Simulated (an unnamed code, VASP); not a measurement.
**Pt2SeS3 (1T-PtS2 under 1T-PtSSe, AA') in two plane-wave programs**

One calculation is typed for both programs; each brings its own data sets. How far apart do they land? The structure shown is the start of the unnamed-code relaxation below; VASP solves that cell, so the two are compared at the walk's first step.

Program: the unnamed code. Level of theory: plane waves, with VASP 6.6.1 beside it; PBE with D3(BJ). Results are calculated unless marked as measured.

## 1. Starting point

The cell holds 6 atoms: 3 S, 2 Pt and 1 Se. Its edges and angles: a = 3.615 Å, b = 3.615 Å, c = 45.386 Å, α = 90.0°, β = 90.0°, γ = 120.0°. Vacuum lies along c.

## 2. The unnamed code: relaxation, PBE with D3(BJ)

The unnamed code runs on its default PAW (the set named soft_2) files.

The two programs are compared at the cell with which this relaxation starts, whose forces are those of its first step.

Contents of input.yaml:

```yaml
crystal:
  lattice:
    - [3.615, 0.0, 0.0]
    - [-1.8075, 3.1306818347, 0.0]
    - [0.0, 0.0, 45.3864940392]
  atoms:
    - { symbol: S, position: [0.6666666667, 0.3333333333, 0.4208300378] }
    - { symbol: Pt, position: [0.0, 0.0, 0.4430182067] }
    - { symbol: S, position: [0.3333333333, 0.6666666667, 0.4652063756] }
    - { symbol: Se, position: [0.6666666667, 0.3333333333, 0.5324069837] }
    - { symbol: Pt, position: [0.3333333333, 0.6666666667, 0.5594630602] }
    - { symbol: S, position: [0.0, 0.0, 0.5791699622] }
  periodic: [true, true, false]
kpoints:
  mp_grid: { grid: [12, 12, 1] }
hamiltonian:
  xc: pbe
  dispersion: d3bj
scf:
  occupations: { method: fermi_dirac, width: 0.05 }
  convergence: { dr2_threshold: 1.0e-09 }
relax:
  f_tol: 0.004
  max_steps: 90
  cell: {}
output:
  write_potential: true
  write_density: true
  volumetric_format: npy
```

On the command line:

```
$ dft run input.yaml --threads 2 --pin off --max-ram 3072MiB --backend cpu --events-out ev --progress --plain --runs-dir out
```

Numbers of over 12 decimals in the logs are rounded to 6 here.

What it wrote:

```text
Warning: relax.cell: scf.convergence.dr2_threshold = 1e-9 eV is looser than the 2.03131215406e-10 eV advised for a relaxation that steers and ends on the stress (1e-10 eV for each atom of the cell: 6, times the square of relax.cell.stress_2d_tol = 0.05 N/m over 17.2 Å (the atoms' height at the walk's start and 5 Å past either face), 2.909e-2 GPa, over a crystal's default 0.05). What an SCF threshold leaves in a stress goes as its square root, and in the free energy as the threshold itself, and one threshold admits the most on a small cell: [figures from the program's tests cut] Set scf.convergence.dr2_threshold to 2.03131215406e-10 eV or tighter. [rest of the remark cut]
Engine: dft, x86_64-unknown-linux-gnu
Pseudopotentials: kind: paw
Pseudopotential: S, paw, valence charge 6, recommended cutoff 420 eV (normal), S.paw
Pseudopotential: Pt, paw, valence charge 18, recommended cutoff 420 eV (normal), Pt.paw
Pseudopotential: Se, paw, valence charge 16, recommended cutoff 420 eV (normal), Se.paw
Functional definition: PBE
  parameter kappa = 0.804
  parameter beta = 0.066725
  exchange = pbe_x(kappa = kappa, mu = beta*pi^2/3)
  correlation = pbe_c(beta = beta)
Crystal: 6 atoms, lattice volume = 513.658 Å³
Basis set: ecut = 420 eV, 9883 PW (Γ), exchange–correlation on 50×50×640 points (8 copies of the dense FFT grid, shifted against one another)
Bands: 42, of which v1, the nominal top of the filled ones, is band 35 counted from 1 (34 counted from 0)
Symmetry: 6 space group operations
Space group: P3m1 (ITA 156), of the structure as read, at distance tolerance 8.0e-5 Å
k-points: 19 of 144 (time reversal used)
Non-local potential: S, projectors of the file, l = 0: 2, l = 1: 2, l = 2: 2
Non-local potential: Pt, projectors of the file, l = 0: 3, l = 1: 2, l = 2: 2, l = 3: 1
Non-local potential: Se, projectors of the file, l = 0: 2, l = 1: 2, l = 2: 3, l = 3: 1
PAW form: soft (Blöchl's): semilocal exchange-correlation on the pseudo side does not see the compensation charge
PAW one-centre angular grid: S, 110 points (default); XC on 64 Gauss nodes
PAW one-centre angular grid: Pt, 590 points (default); XC on 64 Gauss nodes
PAW one-centre angular grid: Se, 590 points (default); XC on 64 Gauss nodes
Initial density: superposition of atomic densities (neutral atoms: chi_scale 0, normalization atom), corrected by the library's trained network
Initial wavefunctions: pseudopotential atomic-orbital guess
Functional: x = pbe(κ = 0.804, μ = 0.219515), c = pbe(β = 0.066725)
SCF iter   1: F=—  HF=-33224.245086 eV  |F-HF|=—  |Δ(HF+E_count)|=         —  Δρ=2.37e-3  dr2=1.28e-1  ethr=1.77e-3  ⟨swp⟩=20.7  Hψ=6486  notcnv=0
preconditioner: auto → Resta (q_TF=auto, 1.957 Å⁻¹)  ε∞=2.3  [insulator: Δε(μ)=1.005 eV  Ē_g=9.613 eV  σ=0.050 eV  W_gap=1.00  n_scr=28 (ndim 8)  ℏωp=10.9 eV  f_vac=0.765  D(μ)=0.00/eV (n_scr^D=0)  ε∞_Penn≈2.3  vacuum switching on, ρ_ref=6.7e-3 e/Å³]
SCF iter   2: F=—  HF=-33224.243860 eV  |F-HF|=—  |Δ(HF+E_count)|=   1.23e-3  Δρ=2.17e-3  dr2=1.86e-1  ethr=1.83e-4  ⟨swp⟩=5.0  Hψ=1842  notcnv=0  defer=20
SCF iter   3: F=—  HF=-33224.227522 eV  |F-HF|=—  |Δ(HF+E_count)|=   1.63e-2  Δρ=9.05e-4  dr2=1.04e-2  ethr=1.83e-4  ⟨swp⟩=3.8  Hψ=1520  notcnv=0  defer=20
SCF iter   4: F=—  HF=-33224.227281 eV  |F-HF|=—  |Δ(HF+E_count)|=   2.40e-4  Δρ=4.52e-4  dr2=2.59e-3  ethr=1.49e-5  ⟨swp⟩=3.5  Hψ=1866  notcnv=0  defer=18
SCF iter   5: F=—  HF=-33224.227114 eV  |F-HF|=—  |Δ(HF+E_count)|=   1.68e-4  Δρ=2.33e-4  dr2=2.26e-4  ethr=3.70e-6  ⟨swp⟩=2.6  Hψ=1190  notcnv=0  defer=18
SCF iter   6: F=—  HF=-33224.227159 eV  |F-HF|=—  |Δ(HF+E_count)|=   4.51e-5  Δρ=1.21e-4  dr2=1.11e-4  ethr=3.24e-7  ⟨swp⟩=3.4  Hψ=1684  notcnv=0  defer=18
SCF iter   7: F=—  HF=-33224.227177 eV  |F-HF|=—  |Δ(HF+E_count)|=   1.83e-5  Δρ=3.56e-5  dr2=1.85e-5  ethr=1.58e-7  ⟨swp⟩=3.1  Hψ=1505  notcnv=0  defer=18
SCF iter   8: F=—  HF=-33224.227150 eV  |F-HF|=—  |Δ(HF+E_count)|=   2.74e-5  Δρ=1.32e-5  dr2=7.85e-7  ethr=2.65e-8  ⟨swp⟩=3.2  Hψ=1515  notcnv=0  defer=18
SCF iter   9: F=—  HF=-33224.227283 eV  |F-HF|=—  |Δ(HF+E_count)|=   1.33e-4  Δρ=4.97e-6  dr2=2.13e-7  ethr=1.12e-9  ⟨swp⟩=3.3  Hψ=1865  notcnv=0  defer=18
SCF iter  10: F=—  HF=-33224.227283 eV  |F-HF|=—  |Δ(HF+E_count)|=   5.39e-9  Δρ=2.40e-6  dr2=4.26e-8  ethr=3.05e-10  ⟨swp⟩=2.9  Hψ=1537  notcnv=0  defer=18
[...]
SCF iter   6: F=—  HF=-33225.507186 eV  |F-HF|=—  |Δ(HF+E_count)|=  8.22e-10  Δρ=5.14e-7  dr2=1.71e-9  ethr=1.43e-12  ⟨swp⟩=12.8  Hψ=6963  notcnv=0
SCF iter   7: F=-33225.507186 eV  HF=-33225.507186 eV  |F-HF|=1.82e-10  |Δ(HF+E_count)|=  1.89e-10  Δρ=2.08e-7  dr2=4.76e-10  ethr=1.43e-12  ⟨swp⟩=9.8  Hψ=5093  notcnv=0
SCF 7 converged in 7 iterations: F = -33225.507186 eV  dr2 = 4.76e-10
relax step   7: F+E_penalty+E_count = -33225.50718582 eV  Δ(F+E_penalty+E_count) = -5.544e-6 eV  max|allowed force component| = 5.210e-3 eV/Å  Δτ_max = 0.0005 Å  P = +0.001 N/m  Ω = 506.310 Å³  energy of the carried Pulay correction = +3.930e-4 eV  fix = [c, alpha, beta]  reactions: c +0.000 N/m  (7 SCF iters, accepted)
[...]
relax step   8: F+E_penalty+E_count = -33225.50718587 eV  Δ(F+E_penalty+E_count) = -4.067e-8 eV  max|allowed force component| = 4.691e-5 eV/Å  Δτ_max = 0.0003 Å  P = +0.000 N/m  Ω = 506.331 Å³  energy of the carried Pulay correction = +3.919e-4 eV  fix = [c, alpha, beta]  reactions: c +0.000 N/m  (6 SCF iters, accepted)
[...]
relax step   9: F+E_penalty+E_count = -33225.50686929 eV  Δ(F+E_penalty+E_count) = +3.166e-4 eV  max|allowed force component| = 1.176e-4 eV/Å  Δτ_max = 0.0000 Å  P = -0.006 N/m  Ω = 506.331 Å³  fix = [c, alpha, beta]  reactions: c -0.000 N/m  stress off target by 6.42e-3 N/m on what of the cell is left free  SCF on the basis re-selected at this cell (its energy is not comparable with the rows above)  (6 SCF iters)
basis re-selected at this cell: Δ(F+E_penalty+E_count) = +3.166e-4 eV, ΔP = -0.007 N/m vs the last step (what re-selecting the basis moved, of the pressure what is left beyond the Pulay correction that the steps carried, after the strain that the cell walked since its last selection, with what the two solves' SCF thresholds leave and, on support functions, any second-order correction that the steps lacked; it is no measure of the basis error at this ecutwfc). The dense FFT grid was sized anew with the basis: this SCF ran on 24×24×320 points, the steps before it on 25×25×320, so part of this shift can come from that change (see relax.cell in the input reference). [rest of the remark cut]
SCF converged after 6 iterations
Free energy (F): -33225.506869 eV
Harris-Foulkes:  -33225.506869 eV  (|F-HF|=1.53e-10)
Internal energy: -33225.506856 eV  (E = F + TS)
E sigma→0 (E₀):  -33225.506863 eV
Entropy (-TS):   -0.000013 eV (-0.002 meV/atom)
Fermi energy:    -5.319784 eV
--- Per-component energies (eV) ---
  E_band       = -2152.852393
  E_kinetic    = 1711.904942
  E_local      = -339296.662445  (includes V_loc(G=0)·N_el)
  E_nonlocal   = -112.645583
  E_hartree    = 168441.603230
  E_xc         = -918.854987
  E_vxc        = -965.887980  (∫ρ·V_xc dr)
  E_paw        = -22619.536876  (= ΣΔE_a)
  E_vpaw       = -372.765329  (= ΣTr[D̂ρ^β])
  E_aug_tail   = -0.000215  (compensation charges beyond the density's cutoff)
  E_ewald      = 159570.788865
  E_disp       = -2.103787  (pairwise vdW)
  E_smearing   = -0.000013  (= −TS)
  E_closure    = 0.000000  (closes the sum)
  Σ components = -33225.506869   (vs F -33225.506869, Δ=0.00e0)
--- Forces (eV/Å), atoms counted from 1 ---
  atom   1  S      0.00000000     0.00000000    -0.00011764
  atom   2  Pt     0.00000000    -0.00000000     0.00003873
  atom   3  S      0.00000000    -0.00000000     0.00004463
  atom   4  Se     0.00000000    -0.00000000    -0.00005426
  atom   5  Pt    -0.00000000    -0.00000000     0.00000554
  atom   6  S     -0.00000000     0.00000000     0.00008290
  max |Σ_I F_I| component: 1.02e-7 eV/Å
--- 2D stress c σ (N/m, compression-positive) ---
       -0.006417       0.000000      -0.000000
        0.000000      -0.006417      -0.000000
       -0.000000      -0.000000      -0.000000
  P = ½ c Tr σ = -0.0064 N/m
--- Band table (eV; the first three rows and the last of 19) ---
  k-point 0: bands = [... 31 lower, -6.9468, -6.2235, -6.2235, -6.0876, -3.4511, -3.4511, -3.0043, -3.0043, ... 3 higher]
  k-point 1: bands = [... 31 lower, -6.7891, -6.2108, -6.1985, -5.8567, -3.8591, -3.5761, -3.4599, -3.1116, ... 3 higher]
  k-point 2: bands = [... 31 lower, -6.7117, -6.2185, -6.1951, -5.8605, -4.4763, -4.1583, -3.8061, -3.3144, ... 3 higher]
  k-point 18: bands = [... 31 lower, -7.3939, -7.2559, -7.1124, -6.8607, -4.5726, -4.4722, -4.4624, -3.6869, ... 3 higher]
  the weakly bound empty levels are not read free of the cell's end (no_gap_told)
--- Relaxed structure (8 steps of the walk, 8 accepted, 1 SCFs on fresh bases) ---
  F+E_penalty+E_count = -33225.50686929 eV   max|allowed force component| = 1.176e-4 eV/Å   (the final SCF, on the basis selected at the relaxed cell)
  cell:  # Å, volume = 506.3313 Å³
    - [3.589126, 0, 0]
    - [-1.794563, 3.108275, 0]
    - [0, 0, 45.3864940392]
  atoms:
    - { symbol: S, position: [0.666667, 0.333333, 0.415734] }
    - { symbol: Pt, position: [-6.657688539092353e-19, 0, 0.442605] }
    - { symbol: S, position: [0.333333, 0.666667, 0.469149] }
    - { symbol: Se, position: [0.666667, 0.333333, 0.528365] }
    - { symbol: Pt, position: [0.333333, 0.666667, 0.558491] }
    - { symbol: S, position: [1.0593991780916758e-17, 0, 0.585752] }
```

It took 5 min on 2 threads of Intel Xeon at 2.70GHz, shared host; peak memory 0.89 GiB.

In the SCF lines HF is the Harris–Foulkes energy and dr2 the Hartree energy of the density residual, in eV; the loop may stop once dr2 is under the threshold and the program's other checks hold. Hψ counts applications of the Hamiltonian.

## 3. VASP: single point, PBE with D3(BJ), start cell

The same cell, functional, mesh and smearing now go to VASP, with its own data sets.

Lines of VASP's logs that name or quote its potential files are left out.

Contents of INCAR:

```
SYSTEM = Pt2SeS3
PREC = Accurate
ENCUT = 400
EDIFF = 1E-06
NELM = 120
ISMEAR = -1
SIGMA = 0.05
LREAL = .FALSE.
ALGO = Normal
GGA = PE
IVDW = 12
NBANDS = 28
LASPH = .TRUE.
LORBIT = 11
LWAVE = .FALSE.
LCHARG = .FALSE.
ISIF = 2
LDIPOL = .TRUE.
IDIPOL = 3
DIPOL = 0.5 0.5 0.5
LVHAR = .TRUE.
GGA_COMPAT = .FALSE.
EFERMI = MIDGAP
NELMDL = -8
KPAR = 2
```

Contents of POSCAR:

```
Pt2SeS3
1.0
    3.6150000000      0.0000000000      0.0000000000
   -1.8075000000      3.1306820000      0.0000000000
    0.0000000000      0.0000000000     45.3864940000
S Pt Se
3 2 1
Direct
    0.6666667199      0.3333334398      0.4208300381
    0.3333332801      0.6666665602      0.4652063673
    0.0000000000      0.0000000000      0.5791699619
    0.0000000000      0.0000000000      0.4430182027
    0.3333332801      0.6666665602      0.5594630641
    0.6666667199      0.3333334398      0.5324069755
```

Contents of KPOINTS:

```
Automatic mesh
0
Gamma
12 12 1
0 0 0
```

The projector-augmented-wave data sets are S, Pt and Se (PBE family, release 64).

On the command line:

```
$ mpirun -np 2 vasp_std
```

What it wrote:

```text
[banner, memory and clock lines left out]
running    2 mpi-ranks, on    1 nodes
 distrk:  each k-point on    1 cores,    2 groups
 distr:  one band on    1 cores,    1 groups

 POSCAR found type information on POSCAR S PtSe
 POSCAR found :  3 types and       6 ions
 LDA part: xc-table for (Slater+PW92), standard interpolation
 POSCAR, INCAR and KPOINTS ok, starting setup
 FFT: planning ... GRIDC
 FFT: planning ... GRID_SOFT
 FFT: planning ... GRID
 WAVECAR not read
 entering main loop
       N       E                     dE             d eps       ncg     rms          rms(c)
DAV:   1     0.366497970337E+03    0.36650E+03   -0.12952E+04  1072   0.938E+02
DAV:   2     0.186225018434E+02   -0.34788E+03   -0.33282E+03  1672   0.204E+02
DAV:   3    -0.303924040305E+02   -0.49015E+02   -0.48419E+02  1368   0.899E+01
DAV:   4    -0.315675718193E+02   -0.11752E+01   -0.11647E+01  1476   0.160E+01
DAV:   5    -0.315892562143E+02   -0.21684E-01   -0.21650E-01  1380   0.215E+00
DAV:   6    -0.315899199881E+02   -0.66377E-03   -0.66362E-03  1496   0.372E-01
DAV:   7    -0.315899446118E+02   -0.24624E-04   -0.24623E-04  1416   0.617E-02
DAV:   8    -0.315899457403E+02   -0.11286E-05   -0.11285E-05  1324   0.121E-02    0.295E+01
DAV:   9    -0.292648266197E+02    0.23251E+01   -0.14779E+01  1168   0.302E+01    0.184E+01
DAV:  10    -0.291064397866E+02    0.15839E+00   -0.40944E+00  1148   0.168E+01    0.665E+00
DAV:  11    -0.289395690112E+02    0.16687E+00   -0.34156E-01  1180   0.514E+00    0.157E+00
DAV:  12    -0.289280876982E+02    0.11481E-01   -0.10143E-01  1260   0.226E+00    0.424E-01
DAV:  13    -0.289284543537E+02   -0.36666E-03   -0.63411E-03  1208   0.549E-01    0.439E-01
DAV:  14    -0.289286875948E+02   -0.23324E-03   -0.18900E-03  1316   0.240E-01    0.119E-01
[...]
DAV:  19    -0.289288941437E+02   -0.25808E-04   -0.19463E-06   972   0.734E-03    0.297E-03
DAV:  20    -0.289289435138E+02   -0.49370E-04   -0.58765E-06  1092   0.696E-03    0.316E-03
DAV:  21    -0.289289604641E+02   -0.16950E-04   -0.11051E-06   928   0.276E-03    0.300E-03
DAV:  22    -0.289289791623E+02   -0.18698E-04   -0.20144E-06   972   0.304E-03    0.149E-03
DAV:  23    -0.289289857962E+02   -0.66340E-05   -0.46644E-07   868   0.174E-03    0.398E-04
DAV:  24    -0.289289883521E+02   -0.25558E-05   -0.87726E-08   736   0.819E-04    0.277E-04
DAV:  25    -0.289289902015E+02   -0.18494E-05   -0.12277E-07   784   0.648E-04    0.325E-04
DAV:  26    -0.289289910642E+02   -0.86271E-06   -0.25638E-08   720   0.376E-04
   1 F= -.31025361E+02 E0= -.31025343E+02  d E =-.364009E-04
```

[end of part 1 of 2]

[Lines on the potential files, build, host, timing and source positions are cut from VASP's logs without a mark.]

[Logs are printed without paths, hosts, clocks, repeated set-up lines and the standing remarks that a program may print on its own settings, such as how far it seeks lower states.]

[Hosts, paths, dates, database ids (printed as entryN), source tags and the programs' standing remarks are cut or masked in the printed files.]

[VASP runs that did not converge can be left out without a line of their own.]
